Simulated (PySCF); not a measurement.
Gas-phase reaction: 2 TiCl3NH2 + Cl2 + 2 NH ⇌ 2 TiCl4.NH3 + 2 N

Energies from PySCF, thermal terms from the rigid-rotor harmonic-oscillator model, ideal gas at 1 bar. † marks an energy on the PBE0/def2-TZVP geometry and frequencies; other levels use their own. MP2 freezes the core. 6-31G* has spherical d functions here. Open shells (unrestricted): NH (multiplicity 3), N (multiplicity 4); the rest are closed-shell singlets. B3LYP is the form with VWN-RPA correlation. Adducts (TiCl4.NH3) have no counterpoise correction, and HF, PBE, BLYP, B3LYP and PBE0 lack dispersion. TiCl3NH2, TiCl4.NH3: computed as isolated molecules; such fragments, hydroxides, amides, oligomers or adducts are transient or little studied in the gas. MP2 isn't extrapolated to the basis-set limit; its ΔH°(298 K) is -330.5 kJ in def2-SVP and -260.1 kJ in def2-TZVPP. The harmonic model lacks anharmonicity and excited electronic states, which grow with temperature; levels with a mode under 35 cm⁻¹ are left out. Soft modes under 120 cm⁻¹ make the harmonic entropy rough for TiCl3NH2, TiCl4.NH3.

ΔH° and ΔS° at 298 K: B3LYP/6-31G* -182 kJ, -238 J/K; BLYP/def2-TZVP† -84 kJ, -237 J/K; M06-2X/def2-TZVP† -203 kJ, -237 J/K; MP2/def2-SVP† -330 kJ, -237 J/K; PBE/def2-TZVP† -114 kJ, -237 J/K; PBE0/def2-QZVP† -152 kJ, -237 J/K.

Task: With the heat capacities included, give log10 K (1 bar) at 600, 1000, 1200, 1800, 2500 K from B3LYP/6-31G*, BLYP/def2-TZVP†, M06-2X/def2-TZVP†, MP2/def2-SVP†, PBE/def2-TZVP†, PBE0/def2-QZVP†.

Result: 
```
T (K)  B3LYP/6-31G*  BLYP/def2-TZVP†  M06-2X/def2-TZVP†  MP2/def2-SVP†  PBE/def2-TZVP†  PBE0/def2-QZVP†
-----  ------------  ---------------  -----------------  -------------  --------------  ---------------
600             3.4             -5.1                5.3           16.4            -2.4              0.9
1000           -2.9             -7.9               -1.6            5.0            -6.3             -4.3
1200           -4.4             -8.5               -3.3            2.2            -7.2             -5.5
1800           -6.8             -9.5               -6.0           -2.3            -8.6             -7.5
2500           -8.0             -9.9               -7.4           -4.8            -9.3             -8.5
```
